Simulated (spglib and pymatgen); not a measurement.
**PdSCl: a form to analyse**

This cell was written in a non-standard basis with a shifted origin.

```
CELL_PARAMETERS angstrom
     11.01018     0.00000    -8.83273
      7.80341    11.99313     0.00000
      4.59664    11.99313     8.83273
ATOMIC_POSITIONS crystal
  Cl 0.85668 0.68531 0.85959
  Cl 0.44418 0.02751 0.66259
  Cl 0.38378 0.59301 0.30659
  Cl 0.09318 0.17421 0.01599
  Cl 0.01878 0.79841 0.89179
  Cl 0.95838 0.36391 0.53579
  Cl 0.54588 0.70611 0.33879
  Cl 0.66798 0.94471 0.24539
  Cl 0.30938 0.21721 0.18239
  Cl 0.73458 0.44671 0.95299
  Cl 0.28658 0.91021 0.63469
  Cl 0.11598 0.48121 0.56369
  Pd 0.96098 0.66671 0.75689
  Pd 0.09488 0.76201 0.78289
  Pd 0.30768 0.62941 0.41549
  Pd 0.68418 0.23951 0.68409
  Pd 0.60818 0.98771 0.05719
  Pd 0.44158 0.72471 0.44149
  Pd 0.98428 0.59721 0.32499
  Pd 0.71838 0.15191 0.51429
  Pd 0.73888 0.08801 0.07959
  Pd 0.66368 0.30341 0.11879
  Pd 0.79438 0.40371 0.14119
  Pd 0.41828 0.79421 0.87339
  S  0.58678 0.59691 0.16509
  S  0.28758 0.58711 0.58489
  S  0.95658 0.89641 0.05999
  S  0.54178 0.07871 0.83909
  S  0.77958 0.25041 0.88299
  S  0.11498 0.80431 0.61349
  S  0.81578 0.79451 0.03329
  S  0.86078 0.31271 0.35929
  S  0.02098 0.72851 0.59929
  S  0.38158 0.66291 0.59909
  S  0.62298 0.14101 0.31539
  S  0.44598 0.49501 0.13839
```

Determine the space group and list the independent atoms.

Monoclinic, point group 2/m, Pearson symbol mP36; the primitive cell holds 36 atoms. Sites, in one of the equivalent choices of origin:

Space group P2₁/m (No. 11); a = 7.8034 Å, b = 11.9931 Å, c = 9.3968 Å, α = γ = 90.00°, β = 109.95°

```
atom  site  symmetry       x       y       z
----  ----  --------  ------  ------  ------
Pd      4f         1  0.1116  0.1287  0.1020
Pd      4f         1  0.4103  0.1273  0.4428
Pd      2e         m  0.8564  0.2500  0.2099
Pd      2e         m  0.1569  0.2500  0.5511
S       4f         1  0.0366  0.6229  0.6006
S       4f         1  0.1474  0.0329  0.3196
S       4f         1  0.4168  0.1615  0.2055
Cl      4f         1  0.3619  0.1048  0.6795
Cl      2e         m  0.6647  0.2500  0.5498
Cl      4f         1  0.7872  0.1047  0.0249
Cl      2e         m  0.0946  0.2500  0.8950
```

Structure: Materials Project mp-30099, relaxed with DFT. Worked out with spglib and pymatgen to 0.01 Å.
